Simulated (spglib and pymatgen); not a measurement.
CaRhO$_{3}$ in Cmcm

```cif
data_Ca4O12Rh4
_chemical_formula_sum 'Ca4 Rh4 O12'
_space_group_name_H-M_alt 'Cmcm'
_space_group_IT_number 63
_space_group_name_Hall '-C 2c 2'
_cell_length_a 3.11314
_cell_length_b 9.80192
_cell_length_c 7.29759
_cell_angle_alpha 90.000
_cell_angle_beta 90.000
_cell_angle_gamma 90.000
loop_
_space_group_symop_operation_xyz
  'x, y, z'
  '-x, -y, -z'
  '-x, -y, z+1/2'
  'x, y, -z+1/2'
  'x, -y, -z'
  '-x, y, z'
  '-x, y, -z+1/2'
  'x, -y, z+1/2'
  'x+1/2, y+1/2, z'
  '-x+1/2, -y+1/2, -z'
  '-x+1/2, -y+1/2, z+1/2'
  'x+1/2, y+1/2, -z+1/2'
  'x+1/2, -y+1/2, -z'
  '-x+1/2, y+1/2, z'
  '-x+1/2, y+1/2, -z+1/2'
  'x+1/2, -y+1/2, z+1/2'
loop_
_atom_site_label
_atom_site_type_symbol
_atom_site_symmetry_multiplicity
_atom_site_Wyckoff_symbol
_atom_site_fract_x
_atom_site_fract_y
_atom_site_fract_z
_atom_site_occupancy
Ca1 Ca 4 c 0.00000 0.25016 0.25000 1
Rh1 Rh 4 a 0.00000 0.00000 0.00000 1
O1 O 4 c 0.00000 0.07551 0.75000 1
O2 O 8 f 0.00000 0.62659 0.05220 1
```

Do the factor-group analysis of the Γ-point phonons.

Point group mmm, 10 atoms in the primitive cell, 30 modes. Γ = 4Ag + 3B1g + B2g + 4B3g + 2Au + 6B1u + 6B2u + 4B3u. Acoustic: B1u + B2u + B3u. IR active: 5B1u + 5B2u + 3B3u. Raman active: 4Ag + 3B1g + B2g + 4B3g. Silent: 2Au. (Labels as in phonopy's character tables, standard setting.)

The structure is the DFT-relaxed one (GGA, GGA+U or r2SCAN) of Materials Project entry mp-1078659. By spglib and pymatgen, symprec 0.01 Å.
